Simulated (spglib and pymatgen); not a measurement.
Simulated powder pattern, Co Kα, λ = 1.79026 Å (kinematic, ideal powder, no thermal factors, no anomalous dispersion; the 14 strongest lines at most, above 1 %, up to 2θ = 90°):

```csv
2θ (°),I/Imax (%)
28.61,43
29.87,50
30.55,38
30.71,61
35.18,60
35.88,19
35.90,68
38.39,65
41.31,30
43.37,100
47.21,18
51.43,51
56.10,21
61.10,18
```

To which candidate does the pattern belong?
A. Gd3Se3N, Pnma (No. 62), a = 12.6526 Å, b = 4.0014 Å, c = 13.2257 Å, α = β = γ = 90.00°
B. Nd3Se3N, Pnma (No. 62), a = 12.8725 Å, b = 4.1262 Å, c = 13.5212 Å, α = β = γ = 90.00°
C. Pr4Se3N2, C2/c (No. 15), a = 13.2599 Å, b = 10.2952 Å, c = 6.5291 Å, α = γ = 90.00°, β = 90.22°
D. Ho3Se3N, C2/c (No. 15), a = 11.5220 Å, b = 10.0854 Å, c = 12.5016 Å, α = γ = 90.00°, β = 112.89°

B, Nd3Se3N, Pnma (No. 62), a = 12.8725 Å, b = 4.1262 Å, c = 13.5212 Å, α = β = γ = 90.00°

Other candidates: Ho3Se3N, DFT-relaxed, Materials Project mp-607806; Pr4Se3N2, DFT-relaxed, Materials Project mp-31303; Gd3Se3N, DFT-relaxed, Materials Project mp-1193201.

The structure is the DFT-relaxed one (GGA, GGA+U or r2SCAN) of Materials Project entry mp-1209975. Analysis: spglib and pymatgen, 0.01 Å.
